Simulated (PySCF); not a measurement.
C2H9NSn, SMILES C[N](C)[SnH3]. Heavy atoms are numbered as in [SnH3:1][N:2]([CH3:3])[CH3:4]. Hydrogens are named by the atom that carries them.

Coordinates come from a B3LYP-D3(BJ)/def2-SVP optimisation. The structure was generated by enumeration; whether it is a known compound was not checked. The def2 effective core potentials stand for the cores of Sn; spin–orbit coupling is left out.

These are CAM-B3LYP/def2-TZVP run with PySCF values and carry that method's errors.

Atomic charges (e), one atom of each kind:

| atom | Löwdin | Mulliken |
|---|---|---|
| Sn1 (SnH3) | 0.40 | [?] |
| N2 | -0.14 | -0.40 |
| C3 (CH3) | -0.37 | [?] |
| H on Sn1 | -0.07 | [?] |
| H on C3 | 0.11 | 0.11 |

**Question.** Fill in the missing entries. (Estimate from the structure and the level; the computed values follow.)

**Answer.** 
- Sn1 (SnH3), Mulliken: 0.52
- C3 (CH3), Mulliken: -0.28
- H on Sn1, Mulliken: -0.08
